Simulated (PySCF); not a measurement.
Gas-phase reaction: 3 AlCl₂F + AlF₃ = 2 ClF + 4 AlClF

Method: PySCF energies plus ideal-gas RRHO corrections (1 bar). The comparison is the NASA 1993 polynomial table, which mixes measured and estimated data. After a fit of one offset per element over all species, the range-separated, M06-2X, PBE0/def2-QZVP and CCSD(T)/def2-TZVPP enthalpies, where run, lie to one side of the table for AlClF (+54 kJ/mol): a fault of the table's entry, another state or a shared error of the levels is possible; this was not checked at source. † marks an energy on the PBE0/def2-TZVP geometry and frequencies. MP2 and CCSD(T) freeze the core. Open shells (unrestricted): AlClF (multiplicity 2); the rest are closed-shell singlets. B3LYP is the form with VWN-RPA correlation. For this reaction the table lies outside the span of B3LYP, CCSD(T), M06-2X, MP2, PBE0, r2SCAN, ωB97M-V, ωB97X-V in their largest bases here; which side is off was not settled. MP2 isn't extrapolated to the basis-set limit. CCSD(T) isn't extrapolated to the basis-set limit. The table's entry may be an old estimate for AlCl₂F, AlF₃, ClF, AlClF (not checked at source).

```
level                ΔH°(298 K), kJ
-------------------  --------------
table                        1523.0
B3LYP/def2-TZVP†             1673.8
BLYP/def2-TZVP†          (withheld)
CCSD(T)/def2-TZVPP†      (withheld)
HF/def2-TZVP†                1655.2
MP2/def2-SVP†                1819.7
MP2/def2-TZVPP†              1801.0
PBE/def2-TZVP†               1608.8
PBE0/def2-QZVP†              1675.6
PBE0/def2-SVP†           (withheld)
r2SCAN/def2-TZVP†        (withheld)
LDA/def2-TZVP†               1690.6
```

Task: Fill in the missing entries.

Result: 
- BLYP/def2-TZVP†, ΔH°(298 K), kJ: 1606.2
- CCSD(T)/def2-TZVPP†, ΔH°(298 K), kJ: 1760.6
- PBE0/def2-SVP†, ΔH°(298 K), kJ: 1721.2
- r2SCAN/def2-TZVP†, ΔH°(298 K), kJ: 1706.8
